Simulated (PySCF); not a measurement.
Gas-phase reaction: 3 BF2 + N2 + 3 BH2 = 2 BF3.NH3 + 4 B

Energies from PySCF (xtb for GFN2), thermal terms from the rigid-rotor harmonic-oscillator model, ideal gas at 1 bar. S°(298 K) at PBE0/def2-TZVP differs from the NASA 1993 table for BH2 (+14 J/mol/K); whether the harmonic model or the table's entry is off was not settled. † marks an energy on the PBE0/def2-TZVP geometry and frequencies; other levels use their own. MP2 and CCSD(T) freeze the core. 6-31G* has spherical d functions here. Open shells (unrestricted): BF2 (multiplicity 2), BH2 (multiplicity 2), B (multiplicity 2, electronic degeneracy 6); the rest are closed-shell singlets. GFN2 has no spin-polarisation term. Spin-orbit splitting is ignored; it lowers the true energy and changes the entropy of B. Adducts (BF3.NH3) have no counterpoise correction, and HF, PBE, BLYP, B3LYP and PBE0 lack dispersion. BF3.NH3: computed as isolated molecules; such fragments, hydroxides, amides, oligomers or adducts are transient or little studied in the gas. MP2 isn't extrapolated to the basis-set limit; its ΔH°(298 K) is 376.3 kJ in def2-SVP and 351.8 kJ in def2-TZVPP. CCSD(T) isn't extrapolated to the basis-set limit; its ΔH°(298 K) is 266.5 kJ in def2-SVP and 247.6 kJ in def2-TZVPP. The harmonic model lacks anharmonicity and excited electronic states, which grow with temperature; levels with a mode under 35 cm⁻¹ are left out. Internal rotation in BF3.NH3 is treated as a harmonic vibration of one conformer, which makes the entropy rough.

| level | ΔE electronic, kJ | ΔH°(298 K), kJ | ΔS°(298 K), J/K | ΔG°(600 K), kJ |
|---|---|---|---|---|
| CCSD(T)/def2-TZVPP† | 167 | 248 | -297 | 424 |
| GFN2-xTB | 918 | 983 | -277 | 1146 |
| HF/6-31G* | 316 | 403 | -303 | 584 |
| M06-2X/def2-TZVP† | 285 | 366 | -297 | 542 |
| MP2/def2-SVP† | 296 | 376 | -297 | 553 |
| MP2/def2-TZVPP† | 272 | 352 | -297 | 528 |
| PBE/def2-TZVP† | 350 | 430 | -297 | 607 |
| PBE0/def2-QZVP† | 295 | 375 | -297 | 551 |
| PBE0/def2-TZVP | 300 | 380 | -297 | 557 |
| r2SCAN/def2-TZVP† | 345 | 425 | -297 | 602 |
ΔH° is lowest at CCSD(T)/def2-TZVPP† and highest at GFN2-xTB. No reference value is set beside these.
